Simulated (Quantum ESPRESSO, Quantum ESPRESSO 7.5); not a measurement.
# Tuning the work function of Zr(0001)

Aim: how a monolayer of each of several elements shifts the work function of Zr(0001).

Method: plane-wave DFT, PBE, GBRV ultrasoft pseudopotentials, in Quantum ESPRESSO 7.5.

Experimental background.

For Zr (polycrystalline sample, no single face), “Anisotropic work function of elemental crystals” (2019, arxiv:1902.07811) quotes earlier work: work function, loosely compared (polycrystalline sample, no single face) 4.05 eV.

## 1. The structure

The cell holds 4 atoms: 4 Zr. Its edges and angles: a = 3.230 Å, b = 3.230 Å, c = 23.718 Å, α = 90.0°, β = 90.0°, γ = 60.0°. It derives from Zr. Vacuum lies along c.

This is the clean slab. Each overlayer is one atom a surface cell, set on the top site and held there by symmetry.

## 2. Relaxing the ions, clean face, with nosym = False

A first try, with the settings that serve most slabs.

Input file clean.relax.try.in:

```
&control
  prefix = 'clean.relax'
  outdir = './out'
  pseudo_dir = './pseudo'
  nstep = 40
  forc_conv_thr = 0.001
  calculation = 'relax'
/
&system
  ibrav = 0
  nat = 4
  ntyp = 1
  ecutwfc = 40
  ecutrho = 200
  occupations = 'smearing'
  smearing = 'mv'
  degauss = 0.02
/
&electrons
  conv_thr = 1e-07
  mixing_beta = 0.4
  electron_maxstep = 120
  mixing_mode = 'local-TF'
/
&ions
/
ATOMIC_SPECIES
  Zr  91.2240  zr_pbe_v1.uspp.F.UPF
CELL_PARAMETERS angstrom
  3.23000000000000 0.00000000000000 0.00000000000000
  1.61500000000000 2.79726205422374 0.00000000000000
  0.00000000000000 0.00000000000000 23.71808500000000
ATOMIC_POSITIONS crystal
  Zr  0.666666666700 0.666666666700 0.337295359216 0 0 0
  Zr  0.000000000000 0.000000000000 0.445765119739 0 0 0
  Zr  0.666666666700 0.666666666700 0.554234880261
  Zr  0.000000000000 0.000000000000 0.662704640784
K_POINTS automatic
  12 12 1 0 0 0
```

Run with:

```bash
$ OMP_NUM_THREADS=1 mpirun -n 4 pw.x -nk 4 -in clean.relax.try.in > clean.relax.try.out
```

Output:

```text
Program PWSCF v.7.5 starts
[citation notice left out]

     Parallel version (MPI & OpenMP), running on       4 processor cores
     Number of MPI processes:                 4
     Threads/MPI process:                     1

     MPI processes distributed on     1 nodes
[...]
Current dimensions of program PWSCF are:
     Max number of different atomic species (ntypx) = 10
     Max number of k-points (npk) =  40000
     Max angular momentum in pseudopotentials (lmaxx) =  4
     Message from routine setup:
     using ibrav=0 with symmetry is DISCOURAGED, use correct ibrav instead

     K-points division:     npool     =       4
     Subspace diagonalization in iterative solution of the eigenvalue problem:
     a serial algorithm will be used

     G-vector sticks info
     --------------------
     sticks:   dense  smooth     PW     G-vecs:    dense   smooth      PW
     Sum         511     421    121                69231    49561    8645

     Using Slab Decomposition

     bravais-lattice index     =            0
     lattice parameter (alat)  =       6.1038  a.u.
     unit-cell volume          =    1446.1452 (a.u.)^3
     number of atoms/cell      =            4
     number of atomic types    =            1
     number of electrons       =        48.00
     number of Kohn-Sham states=           29
     kinetic-energy cutoff     =      40.0000  Ry
     charge density cutoff     =     200.0000  Ry
     scf convergence threshold =      1.0E-07
     mixing beta               =       0.4000
     number of iterations used =            8  local-TF  mixing
     energy convergence thresh.=      1.0E-04
     force convergence thresh. =      1.0E-03
     Exchange-correlation= SLA  PW   PBE  PBE
                           (   1   4   3   4   0   0   0)
     nstep                     =           40

[...]
PseudoPot. # 1 for Zr read from file:
     ./pseudo/zr_pbe_v1.uspp.F.UPF
     Pseudo is Ultrasoft + core correction, Zval = 12.0
     Generated by new atomic code, or converted to UPF format
     Using radial grid of  887 points,  6 beta functions with:
                l(1) =   0
                l(2) =   0
                l(3) =   1
                l(4) =   1
                l(5) =   2
                l(6) =   2
     Q(r) pseudized with  6 coefficients,  rinner =    1.200   1.200   1.200
                                                       1.200   1.200

     atomic species   valence    mass     pseudopotential
     Zr               12.00    91.22400     Zr( 1.00)

     12 Sym. Ops., with inversion, found ( 6 have fractional translation)

   Cartesian axes

     site n.     atom                  positions (alat units)
         1        Zr     tau(   1) = (   1.0000000   0.5773503   2.4767802  )
[...]
total cpu time spent up to now is        3.8 secs

     total energy              =    -396.49656143 Ry
     estimated scf accuracy    <       3.87315413 Ry

     iteration #  2     ecut=    40.00 Ry     beta= 0.40
[...]
negative rho (up, down):  2.394E-01 0.000E+00

[...]
total energy              =    -396.45387783 Ry
     estimated scf accuracy    <       0.97475489 Ry

[...]
iteration # 16     ecut=    40.00 Ry     beta= 0.40
[...]
negative rho (up, down):  2.434E-01 0.000E+00

[...]
total energy              =    -396.47199467 Ry
     estimated scf accuracy    <       0.00000440 Ry

     iteration # 17     ecut=    40.00 Ry     beta= 0.40
[...]
negative rho (up, down):  2.435E-01 0.000E+00

[...]
End of self-consistent calculation

          k = 0.0000 0.0000 0.0000 (  6163 PWs)   bands (ev):

   -45.1257 -45.1250 -44.7751 -44.6977 -23.4155 -23.3209 -22.9048 -22.7533
   -22.7533 -22.7526 -22.7526 -22.4922 -22.4457 -22.4457 -22.3752 -22.3752
    -1.3152  -0.4634   0.4403   0.9070   3.7658   3.9583   4.3297   4.7226
     4.7367   4.7369   4.7825   4.7841   4.8687

[...]
the Fermi energy is     3.9158 ev

!    total energy              =    -396.47199495 Ry
     estimated scf accuracy    <       0.00000009 Ry
     smearing contrib. (-TS)   =      -0.00341357 Ry
     internal energy E=F+TS    =    -396.46858138 Ry

     The total energy is F=E-TS. E is the sum of the following terms:
     one-electron contribution =   -2287.23930046 Ry
     hartree contribution      =    1144.02357949 Ry
     xc contribution           =     -70.87111385 Ry
     ewald contribution        =     817.61825344 Ry

     convergence has been achieved in  17 iterations

     negative rho (up, down):  2.435E-01 0.000E+00

     Forces acting on atoms (cartesian axes, Ry/au):

     atom    1 type  1   force =     0.00000000   -0.00000000    0.01668054
     atom    2 type  1   force =     0.00000000   -0.00000000   -0.02544645
     atom    3 type  1   force =     0.00000000    0.00000000    0.02544645
     atom    4 type  1   force =     0.00000000    0.00000000   -0.01668054

     Total force =     0.030426     Total SCF correction =     0.000518

     BFGS Geometry Optimization
     Energy error            =      7.4E-04 Ry
     Gradient error          =      2.5E-02 Ry/Bohr

     number of scf cycles    =   1
     number of bfgs steps    =   0

     energy             new  =    -396.4719949482 Ry

     new trust radius        =       0.0254464465 bohr
     new conv_thr            =       0.0000001000 Ry

ATOMIC_POSITIONS (crystal)
Zr               0.6666666667        0.6666666667        0.3372953592    0   0   0
Zr               0.0000000000        0.0000000000        0.4457651197    0   0   0
Zr               0.6666666667        0.6666666667        0.5548026192
Zr              -0.0000000000        0.0000000000        0.6623324792

 %%%%%%%%%%%%%%%%%%%%%%%%%%%%%%%%%%%%%%%%%%%%%%%%%%%%%%%%%%%%%%%%%%%%%%%%%%%%%%
     Error in routine checkallsym (1):
     some of the original symmetry operations not satisfied
 %%%%%%%%%%%%%%%%%%%%%%%%%%%%%%%%%%%%%%%%%%%%%%%%%%%%%%%%%%%%%%%%%%%%%%%%%%%%%%

     stopping ...
[the rest left out]
```

Wall time 39 s (4 MPI ranks of Arm Neoverse V1, shared host); peak memory 0.56 GiB.

This try failed: “checkallsym (1): some of the original symmetry operations not satisfied”.

The message: “checkallsym (1): some of the original symmetry operations not satisfied”. The slab starts symmetric, and holding atoms on one side alone breaks that symmetry at the first step; without symmetry the check falls away, at the price of more k points.

(Continued in part 2 of 11.)

[Logs are printed without paths, hosts, clocks, repeated set-up lines and the standing remarks that a program may print on its own settings, such as how far it seeks lower states.]

[Hosts, paths, dates, database ids (printed as entryN), source tags and the programs' standing remarks are cut or masked in the printed files.]

[Maps of the electrostatic potential energy from the unnamed code leave out the sawtooth potential of an applied field or a dipole correction, so their vacuum need not be flat; planar profiles and work functions include it.]
